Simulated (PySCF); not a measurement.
Gas-phase reaction: 3 SiOF2 → 2 SiF2 + SiO + 2 FO

Method: PySCF energies (xtb for GFN2) plus ideal-gas RRHO corrections (1 bar). † marks an energy on the PBE0/def2-TZVP geometry and frequencies; other levels use their own. Open shells (unrestricted): FO (multiplicity 2); the rest are closed-shell singlets. GFN2 has no spin-polarisation term. Spin-orbit splitting is ignored; it lowers the true energy and changes the entropy of FO. B3LYP is the form with VWN-RPA correlation. SiOF2: computed as isolated molecules; such fragments, hydroxides, amides, oligomers or adducts are transient or little studied in the gas.

B3LYP/def2-TZVP† gives ΔH°(298 K) = 1469 kJ.

### Question
What do ωB97M-V/def2-TZVP†, GFN2-xTB, PBE0/def2-TZVP give?

### Answer
ωB97M-V/def2-TZVP†: 1495 kJ; GFN2-xTB: 1990 kJ; PBE0/def2-TZVP: 1495 kJ. For scale, ΔH°(298 K) is 1469 kJ at this level, 1495 kJ at ωB97M-V/def2-TZVP†, and runs from 1317 to 1990 kJ over the 20 levels computed.
